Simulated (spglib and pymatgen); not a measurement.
# HoAlGe: one structure

```
CELL_PARAMETERS angstrom
      2.00565    -5.19259     0.00000
      2.00565     5.19259     0.00000
      0.00000     0.00000     5.72163
ATOMIC_POSITIONS crystal
  Ho 0.68991 0.31009 0.25000
  Ho 0.31009 0.68991 0.75000
  Al 0.00000 0.00000 0.50000
  Al 0.00000 0.00000 0.00000
  Ge 0.39398 0.60602 0.25000
  Ge 0.60602 0.39398 0.75000
```

Convert this structure to an XYZ file.


```xyz
6
Lattice="2.0057 -5.1926 0.0000 2.0057 5.1926 0.0000 0.0000 0.0000 5.7216" Properties=species:S:1:pos:R:3 pbc="T T T"
Ho     2.0057    -1.9723     1.4304
Ho     2.0057     1.9723     4.2912
Al     0.0000     0.0000     2.8608
Al     0.0000     0.0000     0.0000
Ge     2.0057     1.1010     1.4304
Ge     2.0057    -1.1010     4.2912
```

Coordinates from mp-1077785 of the Materials Project (computed, not measured). By spglib and pymatgen, symprec 0.01 Å.
